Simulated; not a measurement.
A set of related cells and their Bader charge of O.

Cell A: a slab of FeS2 (Pa-3) cut along (100), 101 atoms, square cell of 10.69 Å (114.4 Å²), symmetry P1 within 0.02 Å, 12.0 Å thick under 19 Å of vacuum, in-plane vectors held at the crystal's; planes from bottom to top: S8 | Fe8 | S8 × 2 | Fe8 | S8 × 2 | Fe8 | S8 | Fe8S8 | S8 | H2O2 | O, its two faces unlike (dipole correction applied); added, foreign or displaced atoms, above the top plane: H2O bound through O to 1 Fe at 2.14 Å; O2 with no bond to the solid, its nearest contact O···Fe 2.57 Å; spin state with PBE: parallel moments, net moment 1.8 μB a cell, k-point mesh 2×2×1.
```yaml
crystal:
  lattice:
    - [10.69364, 0.00000, 0.00000]
    - [0.00000, 10.69364, 0.00000]
    - [0.00000, 0.00000, 31.13314]
  atoms:
    - { symbol: Fe, position: [0.25181, 0.25079, 0.36513] }
    - { symbol: Fe, position: [0.24795, 0.00655, 0.28237] }
    - { symbol: Fe, position: [0.00568, 0.25654, 0.28233] }
    - { symbol: Fe, position: [0.00186, 0.00071, 0.36499] }
    - { symbol: S, position: [0.06340, 0.43862, 0.25953] }
    - { symbol: S, position: [0.44262, 0.06267, 0.29751] }
    - { symbol: S, position: [0.44263, 0.19180, 0.38571] }
    - { symbol: S, position: [0.06083, 0.31019, 0.34516] }
    - { symbol: S, position: [0.19280, 0.06028, 0.34519] }
    - { symbol: S, position: [0.31081, 0.44159, 0.38587] }
    - { symbol: S, position: [0.31096, 0.31266, 0.29760] }
    - { symbol: S, position: [0.19027, 0.18864, 0.25954] }
    - { symbol: Fe, position: [0.25370, 0.25497, 0.53623] }
    - { symbol: Fe, position: [0.25190, 0.00081, 0.45129] }
    - { symbol: Fe, position: [0.00194, 0.25071, 0.45126] }
    - { symbol: Fe, position: [0.99769, 0.00683, 0.53360] }
    - { symbol: S, position: [0.06096, 0.44151, 0.43070] }
    - { symbol: S, position: [0.44270, 0.06048, 0.47115] }
    - { symbol: S, position: [0.44438, 0.18991, 0.55678] }
    - { symbol: S, position: [0.06006, 0.31208, 0.51916] }
    - { symbol: S, position: [0.19211, 0.06249, 0.51803] }
    - { symbol: S, position: [0.31312, 0.44082, 0.55765] }
    - { symbol: S, position: [0.30998, 0.30929, 0.47217] }
    - { symbol: S, position: [0.19323, 0.19217, 0.43096] }
    - { symbol: Fe, position: [0.25181, 0.75063, 0.36510] }
    - { symbol: Fe, position: [0.24794, 0.50652, 0.28240] }
    - { symbol: Fe, position: [0.00563, 0.75650, 0.28234] }
    - { symbol: Fe, position: [0.00182, 0.50071, 0.36508] }
    - { symbol: S, position: [0.06337, 0.93858, 0.25948] }
    - { symbol: S, position: [0.44260, 0.56267, 0.29752] }
    - { symbol: S, position: [0.44275, 0.69167, 0.38574] }
    - { symbol: S, position: [0.06079, 0.81011, 0.34514] }
    - { symbol: S, position: [0.19283, 0.56010, 0.34523] }
    - { symbol: S, position: [0.31091, 0.94166, 0.38571] }
    - { symbol: S, position: [0.31094, 0.81267, 0.29754] }
    - { symbol: S, position: [0.19021, 0.68857, 0.25954] }
    - { symbol: Fe, position: [0.25492, 0.75632, 0.53410] }
    - { symbol: Fe, position: [0.25188, 0.50053, 0.45144] }
    - { symbol: Fe, position: [0.00177, 0.75074, 0.45119] }
    - { symbol: Fe, position: [0.99819, 0.50640, 0.53403] }
    - { symbol: S, position: [0.06075, 0.94162, 0.43051] }
    - { symbol: S, position: [0.44266, 0.56007, 0.47113] }
    - { symbol: S, position: [0.43743, 0.68816, 0.55666] }
    - { symbol: S, position: [0.06114, 0.81259, 0.51865] }
    - { symbol: S, position: [0.19251, 0.56221, 0.51866] }
    - { symbol: S, position: [0.31185, 0.94022, 0.55708] }
    - { symbol: S, position: [0.31069, 0.81018, 0.47124] }
    - { symbol: S, position: [0.19262, 0.69146, 0.43070] }
    - { symbol: Fe, position: [0.75179, 0.25069, 0.36499] }
    - { symbol: Fe, position: [0.74791, 0.00652, 0.28231] }
    - { symbol: Fe, position: [0.50562, 0.25654, 0.28231] }
    - { symbol: Fe, position: [0.50181, 0.00067, 0.36503] }
    - { symbol: S, position: [0.56331, 0.43862, 0.25947] }
    - { symbol: S, position: [0.94261, 0.06267, 0.29748] }
    - { symbol: S, position: [0.94285, 0.19174, 0.38569] }
    - { symbol: S, position: [0.56077, 0.31015, 0.34509] }
    - { symbol: S, position: [0.69279, 0.06016, 0.34512] }
    - { symbol: S, position: [0.81080, 0.44169, 0.38569] }
    - { symbol: S, position: [0.81097, 0.31267, 0.29746] }
    - { symbol: S, position: [0.69020, 0.18858, 0.25944] }
    - { symbol: Fe, position: [0.75512, 0.25658, 0.53371] }
    - { symbol: Fe, position: [0.75169, 0.00077, 0.45118] }
    - { symbol: Fe, position: [0.50159, 0.25089, 0.45105] }
    - { symbol: Fe, position: [0.49799, 0.00713, 0.53394] }
    - { symbol: S, position: [0.56065, 0.44161, 0.43053] }
    - { symbol: S, position: [0.94274, 0.06023, 0.47095] }
    - { symbol: S, position: [0.93821, 0.18851, 0.55634] }
    - { symbol: S, position: [0.56057, 0.31295, 0.51828] }
    - { symbol: S, position: [0.69245, 0.06337, 0.51842] }
    - { symbol: S, position: [0.81322, 0.43799, 0.55682] }
    - { symbol: S, position: [0.81076, 0.31012, 0.47103] }
    - { symbol: S, position: [0.69246, 0.19163, 0.43049] }
    - { symbol: Fe, position: [0.75176, 0.75077, 0.36509] }
    - { symbol: Fe, position: [0.74793, 0.50656, 0.28233] }
    - { symbol: Fe, position: [0.50562, 0.75654, 0.28235] }
    - { symbol: Fe, position: [0.50182, 0.50076, 0.36503] }
    - { symbol: S, position: [0.56332, 0.93859, 0.25948] }
    - { symbol: S, position: [0.94261, 0.56266, 0.29754] }
    - { symbol: S, position: [0.94269, 0.69173, 0.38575] }
    - { symbol: S, position: [0.56079, 0.81022, 0.34515] }
    - { symbol: S, position: [0.69276, 0.56021, 0.34514] }
    - { symbol: S, position: [0.81079, 0.94165, 0.38571] }
    - { symbol: S, position: [0.81092, 0.81266, 0.29752] }
    - { symbol: S, position: [0.69021, 0.68862, 0.25950] }
    - { symbol: Fe, position: [0.75424, 0.75668, 0.53616] }
    - { symbol: Fe, position: [0.75176, 0.50059, 0.45121] }
    - { symbol: Fe, position: [0.50155, 0.75062, 0.45133] }
    - { symbol: Fe, position: [0.49753, 0.50641, 0.53386] }
    - { symbol: S, position: [0.56076, 0.94159, 0.43066] }
    - { symbol: S, position: [0.94300, 0.55990, 0.47120] }
    - { symbol: S, position: [0.94410, 0.68885, 0.55756] }
    - { symbol: S, position: [0.55922, 0.81278, 0.51938] }
    - { symbol: S, position: [0.69234, 0.56179, 0.51894] }
    - { symbol: S, position: [0.81285, 0.94195, 0.55769] }
    - { symbol: S, position: [0.81025, 0.81012, 0.47187] }
    - { symbol: S, position: [0.69280, 0.69174, 0.43072] }
    - { symbol: O, position: [0.19910, 0.21445, 0.60082] }
    - { symbol: H, position: [0.25025, 0.26895, 0.61878] }
    - { symbol: H, position: [0.22720, 0.12922, 0.60709] }
    - { symbol: O, position: [0.72750, 0.76150, 0.64473] }
    - { symbol: O, position: [0.68400, 0.70541, 0.61321] }
```

Cell B: a slab of FeS2 (Pnnm) cut along (010), 77 atoms, rectangular cell of 10.06 × 8.78 Å (88.3 Å²), symmetry P1 within 0.02 Å, 12.0 Å thick under 19 Å of vacuum, in-plane vectors held at the crystal's; planes from bottom to top: S6 | Fe6 | S6 × 2 | Fe6 | S6 × 2 | Fe6 | S6 × 2 | Fe6 | S6 | H2O2 | O; added, foreign or displaced atoms, above the top plane: H2O bound through O to 1 Fe at 2.11 Å; O2 with no bond to the solid, its nearest contact O···Fe 2.51 Å; partly filled levels (a metallic host or states in the gap) with PBE; spin state with PBE: parallel moments, net moment 1.9 μB a cell, k-point mesh 2×3×1.
```yaml
crystal:
  lattice:
    - [10.06353, 0.00000, 0.00000]
    - [0.00000, 8.77802, 0.00000]
    - [0.00000, 0.00000, 31.19173]
  atoms:
    - { symbol: Fe, position: [0.16526, 0.23866, 0.28390] }
    - { symbol: Fe, position: [0.99742, 0.99063, 0.53823] }
    - { symbol: S, position: [0.16527, 0.14324, 0.34559] }
    - { symbol: S, position: [0.16204, 0.34456, 0.56172] }
    - { symbol: S, position: [0.99865, 0.39203, 0.30139] }
    - { symbol: S, position: [0.99868, 0.09925, 0.25876] }
    - { symbol: Fe, position: [0.16520, 0.24689, 0.45329] }
    - { symbol: Fe, position: [0.99861, 0.99727, 0.36705] }
    - { symbol: S, position: [0.16500, 0.14177, 0.51854] }
    - { symbol: S, position: [0.16544, 0.34981, 0.38888] }
    - { symbol: S, position: [0.99816, 0.39317, 0.47457] }
    - { symbol: S, position: [0.99859, 0.09896, 0.43170] }
    - { symbol: Fe, position: [0.16523, 0.73866, 0.28388] }
    - { symbol: Fe, position: [0.99673, 0.48888, 0.53621] }
    - { symbol: S, position: [0.16523, 0.64326, 0.34556] }
    - { symbol: S, position: [0.16673, 0.84738, 0.56081] }
    - { symbol: S, position: [0.99864, 0.89213, 0.30143] }
    - { symbol: S, position: [0.99867, 0.59940, 0.25872] }
    - { symbol: Fe, position: [0.16466, 0.74712, 0.45324] }
    - { symbol: Fe, position: [0.99865, 0.49713, 0.36698] }
    - { symbol: S, position: [0.16467, 0.64264, 0.51916] }
    - { symbol: S, position: [0.16499, 0.84985, 0.38890] }
    - { symbol: S, position: [0.99818, 0.89413, 0.47529] }
    - { symbol: S, position: [0.99864, 0.59993, 0.43132] }
    - { symbol: Fe, position: [0.49859, 0.23867, 0.28381] }
    - { symbol: Fe, position: [0.33234, 0.98871, 0.53612] }
    - { symbol: S, position: [0.49856, 0.14319, 0.34547] }
    - { symbol: S, position: [0.50253, 0.34229, 0.56195] }
    - { symbol: S, position: [0.33192, 0.39213, 0.30140] }
    - { symbol: S, position: [0.33191, 0.09944, 0.25876] }
    - { symbol: Fe, position: [0.49879, 0.24710, 0.45302] }
    - { symbol: Fe, position: [0.33190, 0.99716, 0.36698] }
    - { symbol: S, position: [0.50002, 0.14247, 0.51858] }
    - { symbol: S, position: [0.49850, 0.34994, 0.38876] }
    - { symbol: S, position: [0.33225, 0.39363, 0.47516] }
    - { symbol: S, position: [0.33205, 0.09980, 0.43136] }
    - { symbol: Fe, position: [0.49860, 0.73865, 0.28383] }
    - { symbol: Fe, position: [0.33296, 0.48972, 0.53808] }
    - { symbol: S, position: [0.49859, 0.64319, 0.34550] }
    - { symbol: S, position: [0.50011, 0.85384, 0.56113] }
    - { symbol: S, position: [0.33192, 0.89198, 0.30139] }
    - { symbol: S, position: [0.33188, 0.59929, 0.25876] }
    - { symbol: Fe, position: [0.49861, 0.74717, 0.45317] }
    - { symbol: Fe, position: [0.33191, 0.49731, 0.36702] }
    - { symbol: S, position: [0.49914, 0.64195, 0.51916] }
    - { symbol: S, position: [0.49866, 0.84969, 0.38876] }
    - { symbol: S, position: [0.33196, 0.89290, 0.47453] }
    - { symbol: S, position: [0.33171, 0.59983, 0.43151] }
    - { symbol: Fe, position: [0.83201, 0.23867, 0.28382] }
    - { symbol: Fe, position: [0.66720, 0.98840, 0.53597] }
    - { symbol: S, position: [0.83202, 0.14323, 0.34548] }
    - { symbol: S, position: [0.83020, 0.35145, 0.56115] }
    - { symbol: S, position: [0.66529, 0.39211, 0.30132] }
    - { symbol: S, position: [0.66527, 0.09946, 0.25867] }
    - { symbol: Fe, position: [0.83197, 0.24720, 0.45316] }
    - { symbol: Fe, position: [0.66534, 0.99717, 0.36688] }
    - { symbol: S, position: [0.83160, 0.14315, 0.51882] }
    - { symbol: S, position: [0.83191, 0.34966, 0.38873] }
    - { symbol: S, position: [0.66549, 0.39344, 0.47446] }
    - { symbol: S, position: [0.66526, 0.09962, 0.43126] }
    - { symbol: Fe, position: [0.83201, 0.73862, 0.28378] }
    - { symbol: Fe, position: [0.66602, 0.48915, 0.53611] }
    - { symbol: S, position: [0.83202, 0.64317, 0.34544] }
    - { symbol: S, position: [0.83014, 0.84085, 0.56153] }
    - { symbol: S, position: [0.66529, 0.89204, 0.30130] }
    - { symbol: S, position: [0.66529, 0.59936, 0.25867] }
    - { symbol: Fe, position: [0.83241, 0.74728, 0.45288] }
    - { symbol: Fe, position: [0.66528, 0.49717, 0.36691] }
    - { symbol: S, position: [0.83156, 0.64334, 0.51821] }
    - { symbol: S, position: [0.83220, 0.84988, 0.38869] }
    - { symbol: S, position: [0.66557, 0.89285, 0.47435] }
    - { symbol: S, position: [0.66538, 0.59994, 0.43131] }
    - { symbol: O, position: [0.99585, 0.08157, 0.60097] }
    - { symbol: H, position: [0.05181, 0.17463, 0.60068] }
    - { symbol: H, position: [0.04185, 0.00947, 0.61955] }
    - { symbol: O, position: [0.31024, 0.51797, 0.64479] }
    - { symbol: O, position: [0.33755, 0.59647, 0.61274] }
```

Plane-wave PAW calculations with the program, its default PAW set, cutoff 420 eV. The structures are at rest with PBE+D3(BJ), within the held lattices; other levels are single points on them. Neutral cells; Fermi-Dirac smearing of at most 0.05 eV in the solids, energies taken to zero width. The lattices are those relaxed with PBE+D3(BJ), so at other levels the solids can be strained. Larger cells are relaxed from a start prepared with the learned potential CHGNet, on a coarser mesh till forces fall under 0.03 eV/Å, which some starts already meet. No structure search was made; lower ones may exist. No Hubbard U is applied. Spin states are those reached from the starting moments, not proven ground states. No correction for cell size. A dispersion term ran beside these levels; it doesn't touch the electrons. Electrons of density maxima off the nuclei are shared among the atoms. Mean over the atoms, with the range where they differ; positive means electrons lost.

Problem. Predict the Bader charge of O (e) of each cell with PBE.

Solution. 
| system | PBE |
|---|---|
| A | -0.44 (-1.10 to -0.06) |
| B | -0.45 (-1.11 to -0.07) |

With PBE the value differs by no more than 0.01 e between the cells.
